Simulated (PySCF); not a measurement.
C₃H₁₁ClSi₂, SMILES C([Si@]([SiH3])(C)Cl)C.

Geometry optimised at r2SCAN-D4/def2-SVP. The structure was generated by enumeration; whether it is a known compound was not checked. One conformer was computed; it need not be the lowest.

Two levels are set side by side: PBE/def2-TZVP (PySCF) and PBE0/def2-TZVP (PySCF). Same geometry, gas phase. Differences are taken from unrounded values.

| quantity | PBE0 | PBE | PBE minus PBE0 |
|---|---|---|---|
| orbital gap (eV) | 7.74 | 5.71 | -2.03 |
| highest occupied level (eV) | -7.71 | -6.55 | 1.16 |
| lowest empty level (eV) | 0.02 | -0.84 | -0.87 |
| dipole moment (D) | 2.14 | 2.07 | -0.07 |

Without exact exchange PBE keeps part of each electron's self-repulsion, which lifts occupied levels and narrows the gap. Differences between two approximate levels are no errors against the true value.

Rough cost on one machine, each run with all the roots and properties that it gave: PBE0 against PBE within a factor of 2.
